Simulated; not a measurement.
In doubt: one-shot GW on d or f shells is unsure, so the values of those runs are not to be relied on.

Consider the optical edge of AgCSO3F3 (R-3).

```cif
data_structure
_symmetry_space_group_name_H-M 'P 1'
_symmetry_Int_Tables_number 1
_cell_length_a 11.3104
_cell_length_b 11.3104
_cell_length_c 11.3104
_cell_angle_alpha 27.163
_cell_angle_beta 27.163
_cell_angle_gamma 27.163
_cell_volume 266.04
loop_
_atom_site_label
_atom_site_type_symbol
_atom_site_fract_x
_atom_site_fract_y
_atom_site_fract_z
_atom_site_occupancy
Ag1 Ag 0.66483 0.66483 0.66483 1
Ag2 Ag 0.33517 0.33517 0.33517 1
C3 C 0.11646 0.11646 0.11646 1
C4 C 0.88354 0.88354 0.88354 1
S5 S 0.05910 0.05910 0.05910 1
S6 S 0.94090 0.94090 0.94090 1
O7 O 0.78311 0.03947 0.32151 1
O8 O 0.32151 0.78311 0.03947 1
O9 O 0.03947 0.32151 0.78311 1
O10 O 0.21689 0.96053 0.67849 1
O11 O 0.67849 0.21689 0.96053 1
O12 O 0.96053 0.67849 0.21689 1
F13 F 0.34879 0.16464 0.87673 1
F14 F 0.87673 0.34879 0.16464 1
F15 F 0.16464 0.87673 0.34879 1
F16 F 0.65121 0.83536 0.12327 1
F17 F 0.12327 0.65121 0.83536 1
F18 F 0.83536 0.12327 0.65121 1
```

Geometry: measured cell, ions relaxed with PBE. The runs that relaxed it are not among those shown.

A Bethe-Salpeter run (PBE orbitals; 4×4×4 mesh, bands v14 to c10, scissors 2.593 eV, screening to 150 eV, broadening 0.15 eV) has a direct gap of 5.93 eV among its transition levels and RPA ε∞ of 2.27 and 2.45.

Q: Predict the lowest singlet and triplet excitons.

The lowest singlet lies at 4.074 eV, 1.854 eV below the direct gap of 5.928 eV; all 12 listed states are dark or nearly so. The lowest triplet lies 304 meV below the lowest singlet, which need not be its partner. Averaged over the axes and within the window, the tallest peak of ε₂ lies at 9.6 eV without the electron-hole interaction and at 8.0 eV with it (not always the same feature), and its height goes from 1.9 to 1.4; the share of the area under ε₂ that lies below the direct gap goes from 1 % (broadening alone) to 10 %. One cell of this mesh carries a screened Coulomb term of about 0.67 eV (Madelung constant of a cube times e² over ε∞ and the supercell's size, a rough estimate for this lattice), and the binding is 2.8 times that, so the term does not set it; only a second mesh can show it settled.

Limits: static screening, a rigid shift from a G0W0 run not at the basis limit; d shell near the gap, gap tends to lie low; no spin-orbit coupling.

The run (G0W0 and BSE, PBE, AgCSO3F3, 18 atoms, k-mesh 4×4×4, cutoff 420 eV, 432 empty bands, screening cutoff 150 eV, plasmon pole) took 3 min on 1 × NVIDIA H100 80GB HBM3 (shared by up to 6 runs) with 2 threads of AMD EPYC 7R13 (Zen 3), shared host.

[Paths, hosts, dates, memory and timing lines, banners, echoed tables and standing remarks are left out of the program output.]

[Logs are printed without paths, hosts, clocks, repeated set-up lines and the standing remarks that a program may print on its own settings, such as how far it seeks lower states.]

[Runs of the session that timed out or met a known fault of the program may be left out.]

[Cells called generated may have been cut or substituted from an entry of the Crystallography Open Database or the Materials Project.]

[Hosts, paths, dates, database ids (printed as entryN), source tags and the programs' standing remarks are cut or masked in the printed files.]
